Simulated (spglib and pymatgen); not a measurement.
This cell was written in a non-standard basis with a shifted origin.

```yaml
crystal:
  lattice:
    - [-13.05633, 7.53808, 0.00000]
    - [0.00000, 0.00000, 5.31931]
    - [8.70422, 0.00000, 0.00000]
  atoms:
    - { symbol: Ba, position: [0.63005, 0.06966, 0.15705] }
    - { symbol: Ba, position: [0.77279, 0.06966, 0.87116] }
    - { symbol: Ba, position: [0.20142, 0.06966, 0.15705] }
    - { symbol: Fe, position: [0.20142, 0.56966, 0.47291] }
    - { symbol: Fe, position: [0.94591, 0.56966, 0.47291] }
    - { symbol: Fe, position: [0.45693, 0.56966, 0.23944] }
    - { symbol: Nb, position: [0.20142, 0.06966, 0.72842] }
    - { symbol: O, position: [0.72426, 0.42146, 0.07530] }
    - { symbol: O, position: [0.41805, 0.29327, 0.04982] }
    - { symbol: O, position: [0.90022, 0.71786, 0.60318] }
    - { symbol: O, position: [0.98479, 0.84605, 0.39993] }
    - { symbol: O, position: [0.37738, 0.42146, 0.60318] }
    - { symbol: O, position: [0.53475, 0.84940, 0.72842] }
    - { symbol: O, position: [0.67858, 0.71786, 0.50678] }
    - { symbol: O, position: [0.50262, 0.42146, 0.50678] }
    - { symbol: O, position: [0.30619, 0.84605, 0.04982] }
    - { symbol: O, position: [0.02546, 0.71786, 0.07530] }
    - { symbol: O, position: [0.31328, 0.84605, 0.73551] }
    - { symbol: O, position: [0.86808, 0.28992, 0.72842] }
    - { symbol: O, position: [0.08956, 0.29327, 0.39993] }
    - { symbol: O, position: [0.09665, 0.29327, 0.73551] }
    - { symbol: Si, position: [0.86808, 0.59314, 0.72842] }
    - { symbol: Si, position: [0.53475, 0.54618, 0.72842] }
```

Determine the space group and list the independent atoms.

Trigonal, point group 32, Pearson symbol hP23; the primitive cell holds 23 atoms. Sites, in one of the equivalent choices of origin:

Space group P321 (No. 150); a = b = 8.7042 Å, c = 5.3193 Å, α = β = 90.00°, γ = 120.00°

| atom | site | symmetry | x | y | z |
|---|---|---|---|---|---|
| Ba | 3e | .2. | 0.0000 | 0.4286 | 0.0000 |
| Nb | 1a | 32. | 0.0000 | 0.0000 | 0.0000 |
| Fe | 3f | .2. | 0.2555 | 0.2555 | 0.5000 |
| Si | 2d | 3.. | 0.6667 | 0.3333 | 0.4765 |
| O | 6g | 1 | 0.4772 | 0.3012 | 0.3518 |
| O | 6g | 1 | 0.1048 | 0.2166 | 0.2236 |
| O | 2d | 3.. | 0.3333 | 0.6667 | 0.2203 |

Coordinates from mp-31758 of the Materials Project (computed, not measured). Analysis: spglib and pymatgen, 0.01 Å.
